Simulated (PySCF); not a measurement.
Gas-phase reaction: 2 AlCl2NH2 + 2 Al ⇌ N2 + 4 Cl + 4 AlH

Computed with PySCF and rigid-rotor harmonic-oscillator thermochemistry at 1 bar. † marks an energy on the PBE0/def2-TZVP geometry and frequencies; other levels use their own. 6-31G* has spherical d functions here. Open shells (unrestricted): Al (multiplicity 2, electronic degeneracy 6), Cl (multiplicity 2, electronic degeneracy 6); the rest are closed-shell singlets. Spin-orbit splitting is ignored; it lowers the true energy and changes the entropy of Al, Cl. B3LYP is the form with VWN-RPA correlation. AlCl2NH2: computed as isolated molecules; such fragments, hydroxides, amides, oligomers or adducts are transient or little studied in the gas. The harmonic model lacks anharmonicity and excited electronic states, which grow with temperature; levels with a mode under 35 cm⁻¹ are left out.

```tsv
level	ΔE electronic, kJ	ΔH°(298 K), kJ	ΔS°(298 K), J/K	ΔG°(1800 K), kJ
B3LYP/6-31G*	1732	1654	639	512
B3LYP/def2-TZVP†	1795	1716	640	572
BLYP/def2-TZVP†	1740	1661	640	517
HF/6-31G*	1498	1416	647	257
M06-2X/def2-TZVP†	1896	1817	640	673
PBE/def2-TZVP†	1892	1814	640	670
PBE0/def2-QZVP†	1929	1850	640	707
LDA/def2-TZVP†	2158	2080	640	936
ωB97M-V/def2-TZVP†	1867	1789	640	645
ωB97X-V/def2-TZVP†	1890	1812	640	668
```
ΔH° is lowest at HF/6-31G* and highest at LDA/def2-TZVP†. No reference value is set beside these.
